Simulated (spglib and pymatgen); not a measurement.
Tm$_{2}$B$_{6}$Os: one structure

An unreduced description of a crystal follows.

```
Tm2B6Os
1.0
    0.00000    11.41713     0.00000
    0.00000   -11.41713     3.61183
    9.05427   -11.41713     0.00000
B Os Tm
24 4 8
Cartesian
  0.42727 -10.41676   3.50402
  1.89406  -4.29261   3.50402
  7.82552 -19.13831   3.50402
  7.12743 -14.35795   3.50402
  2.60030 -12.87144   3.50402
  1.57083  -7.48484   3.50402
  5.45239 -10.00118   3.50402
  4.74616  -7.16288   3.50402
  4.95441 -16.81264   3.50402
  3.65874 -15.56132   3.50402
  6.42120 -11.51966   3.50402
  5.77563 -13.19341   3.50402
  0.21902  -8.64939   3.50402
  6.09796  -8.32743   3.50402
  1.24849  -2.61886   3.50402
  0.92526  -5.81109   3.50402
  3.29838  -8.09109   3.50402
  8.21485 -17.37664   3.50402
  3.68771  -9.85275   3.50402
  4.04807 -13.79966   3.50402
  6.91918 -16.12533   3.50402
  8.18587 -11.66808   3.50402
  2.39205 -11.10407   3.50402
  8.57521 -13.42974   3.50402
  7.17995 -12.79952   1.69810
  4.69364  -8.72132   1.69810
  0.16651   4.32618   1.69810
  2.65281  -3.01275   1.69810
  1.91579   2.10098   1.69810
  4.31517  -0.32402   1.69810
  5.43066  -3.60758   1.69810
  6.44293  -6.49612   1.69810
  8.84231 -15.48825   1.69810
  7.55841  -9.77969   1.69810
  3.03128  -6.03258   1.69810
  0.90353  -0.78755   1.69810
```

**Question.** Determine the space group and list the independent atoms.

**Answer.** Orthorhombic, point group mmm, Pearson symbol oP36; the primitive cell holds 36 atoms. Sites, in one of the equivalent choices of origin:

Space group Pbam (No. 55); a = 9.0543 Å, b = 11.4171 Å, c = 3.6118 Å, α = β = γ = 90.00°

```csv
atom,site,symmetry,x,y,z
Tm,4g,..m,0.3209,0.0859,0.0000
Tm,4g,..m,0.4441,0.3735,0.0000
B,4h,..m,0.0535,0.4335,0.5000
B,4h,..m,0.2484,0.4205,0.5000
B,4h,..m,0.2914,0.2662,0.5000
B,4h,..m,0.1315,0.1849,0.5000
B,4h,..m,0.4822,0.2131,0.5000
B,4h,..m,0.1085,0.0301,0.5000
Os,4g,..m,0.1373,0.3214,0.0000
```

Coordinates from mp-1203429 of the Materials Project (computed, not measured). Analysis: spglib and pymatgen, 0.01 Å.
